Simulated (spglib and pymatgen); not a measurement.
# HoBiRh in P-62m

Space group P-62m (No. 189); a = 7.597 Å, b = 7.597 Å, c = 3.962 Å, α = 90.00°, β = 90.00°, γ = 120.00°

```json
[
 {"atom": "Ho", "site": "3f", "symmetry": "m2m", "x": "0.0000", "y": "0.6013", "z": "0.0000"},
 {"atom": "Bi", "site": "3g", "symmetry": "m2m", "x": "0.7334", "y": "0.7334", "z": "0.5000"},
 {"atom": "Rh", "site": "2d", "symmetry": "-6..", "x": "0.3333", "y": "0.6667", "z": "0.5000"},
 {"atom": "Rh", "site": "1a", "symmetry": "-62m", "x": "0.0000", "y": "0.0000", "z": "0.0000"}
]
```

**Question.** Generate every atomic position in the conventional cell.

**Answer.** 9 atoms, in fractional coordinates:

| atom | x | y | z |
|---|---|---|---|
| Ho | 0.0000 | 0.6013 | 0.0000 |
| Ho | 0.3987 | 0.3987 | 0.0000 |
| Ho | 0.6013 | 0.0000 | 0.0000 |
| Bi | 0.0000 | 0.2666 | 0.5000 |
| Bi | 0.2666 | 0.0000 | 0.5000 |
| Bi | 0.7334 | 0.7334 | 0.5000 |
| Rh | 0.3333 | 0.6667 | 0.5000 |
| Rh | 0.6667 | 0.3333 | 0.5000 |
| Rh | 0.0000 | 0.0000 | 0.0000 |

The structure is the DFT-relaxed one (GGA, GGA+U or r2SCAN) of Materials Project entry mp-1205953. Analysis: spglib and pymatgen, 0.01 Å.
